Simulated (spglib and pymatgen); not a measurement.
## Ba₆Ru₃(ClO₆)₂: a form to analyse

A powder of Ba$_{6}$Ru$_{3}$(ClO$_{6}$)$_{2}$ is trigonal.

Simulated powder pattern, Fe Kα, λ = 1.93735 Å (kinematic, ideal powder, no thermal factors, no anomalous dispersion; the 18 strongest lines at most, above 1 %, up to 2θ = 90°):

| 2θ (°) | I/Imax (%) |
|---|---|
| 7.38 | 100 |
| 23.03 | 18 |
| 31.35 | 36 |
| 37.25 | 32 |
| 38.22 | 72 |
| 50.23 | 23 |
| 50.94 | 8.1 |
| 54.43 | 16 |
| 54.66 | 8.5 |
| 58.50 | 8.0 |
| 64.83 | 9.5 |
| 65.42 | 6.7 |
| 67.69 | 6.3 |
| 68.45 | 11 |
| 69.08 | 13 |
| 72.05 | 5.8 |
| 81.79 | 12 |
| 84.62 | 6.7 |

**Question.** What lattice and cell parameters give these lines?

**Answer.** Centring P, a = b = 5.9184 Å, c = 15.0478 Å, α = β = 90.00°, γ = 120.00°. Lines: 7.38° (0001), 23.03° (0 1 -1 1)+(1 0 -1 1), 31.35° (1 0 -1 3)+(0 1 -1 3), 37.25° (0 1 -1 4)+(1 0 -1 4), 38.22° (1 1 -2 0), 50.23° (0 2 -2 3)+(2 0 -2 3), 50.94° (0 1 -1 6)+(1 0 -1 6), 54.43° (2 0 -2 4)+(0 2 -2 4), 54.66° (1 1 -2 5), 58.50° (1 0 -1 7)+(0 1 -1 7), 64.83° (2 1 -3 3)+(1 2 -3 3), 65.42° (0 2 -2 6)+(2 0 -2 6), 67.69° (1 1 -2 7), 68.45° (1 2 -3 4)+(2 1 -3 4), 69.08° (3 0 -3 0), 72.05° (0 2 -2 7)+(2 0 -2 7), 81.79° (2 2 -4 0), 84.62° (2 1 -3 7)+(1 2 -3 7). The structure behind the pattern has space group P-3m1 (No. 164); the lines alone need not fix it.

The structure is the DFT-relaxed one (GGA, GGA+U or r2SCAN) of Materials Project entry mp-558595. (spglib and pymatgen; tolerance 0.01 Å.)
